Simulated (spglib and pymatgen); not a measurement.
# Li2(TaS2)3 in P6₃22

Space group P6₃22 (No. 182); a = 5.7971 Å, b = 5.7971 Å, c = 12.9017 Å, α = 90.00°, β = 90.00°, γ = 120.00°

| atom | site | symmetry | x | y | z |
|---|---|---|---|---|---|
| Li | 2b | 3.2 | 0.0000 | 0.0000 | 0.2500 |
| Li | 2c | 3.2 | 0.3333 | 0.6667 | 0.2500 |
| Ta | 2a | 32. | 0.0000 | 0.0000 | 0.0000 |
| Ta | 4f | 3.. | 0.6667 | 0.3333 | 0.0008 |
| S | 12i | 1 | 0.3341 | 0.0004 | 0.1205 |

In the conventional cell, repeated periodically, the Ta atom at (0.0000, 0.0000, 0.0000) of the first cell is replaced by Sc; no atom relaxes.

Question: Give the symmetry of the changed crystal and its independent sites.

Answer: Trigonal, point group 32 (order 6, from 12), Pearson symbol hP22. Sites in one of the equivalent settings:

Space group P321 (No. 150); a = 5.7971 Å, b = 5.7971 Å, c = 12.9017 Å, α = 90.00°, β = 90.00°, γ = 120.00°

```csv
atom,site,symmetry,x,y,z
Li,2c,3..,0.0000,0.0000,0.2500
Li,2d,3..,0.3333,0.6667,0.2500
Ta,1b,32.,0.0000,0.0000,0.5000
Sc,1a,32.,0.0000,0.0000,0.0000
Ta,2d,3..,0.6667,0.3333,0.0008
Ta,2d,3..,0.6667,0.3333,0.4992
S,6g,1,0.6663,0.0004,0.3795
S,6g,1,0.3341,0.0004,0.1205
```

Coordinates from mp-755664 of the Materials Project (computed, not measured). (spglib and pymatgen; tolerance 0.01 Å.)
